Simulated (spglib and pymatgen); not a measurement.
SnTePt: one structure

```cif
data_Pt4Sn4Te4
_chemical_formula_sum 'Sn4 Te4 Pt4'
_space_group_name_H-M_alt 'P213'
_space_group_IT_number 198
_space_group_name_Hall 'P 2ac 2ab 3'
_cell_length_a 6.54560
_cell_length_b 6.54560
_cell_length_c 6.54560
_cell_angle_alpha 90.000
_cell_angle_beta 90.000
_cell_angle_gamma 90.000
loop_
_atom_site_label
_atom_site_type_symbol
_atom_site_symmetry_multiplicity
_atom_site_Wyckoff_symbol
_atom_site_fract_x
_atom_site_fract_y
_atom_site_fract_z
_atom_site_occupancy
Sn1 Sn 4 a 0.37335 0.37335 0.37335 1
Te1 Te 4 a 0.62622 0.62622 0.62622 1
Pt1 Pt 4 a 0.99729 0.99729 0.99729 1
```

Q: Which lines does a powder of this crystal give with neutron radiation (λ = 1.5401 Å)?

A: Simulated powder pattern, neutron, λ = 1.5401 Å (kinematic, ideal powder, no thermal factors, coherent scattering alone; the 30 strongest lines at most, above 1 %, up to 2θ = 90°):

```csv
2θ (°),I/Imax (%),hkl
23.51,18,(111)
27.22,30,(200)
30.50,40,(210)
33.50,33,(211)
38.87,32,(220)
45.93,100,(311)
48.10,15,(222)
50.20,15,(302)+(320)
52.23,30,(312)+(321)
61.70,8.5,(331)
63.49,30,(420)+(402)
65.25,22,(421)+(412)
66.98,10,(332)
70.39,25,(422)
75.37,62,(511)+(333)
78.62,26,(423)+(502)
80.24,17,(521)+(512)
83.44,51,(440)
88.21,12,(531)+(513)
89.80,23,(442)+(600)
```

The structure is the DFT-relaxed one (GGA, GGA+U or r2SCAN) of Materials Project entry mp-1218898. By spglib and pymatgen, symprec 0.01 Å.
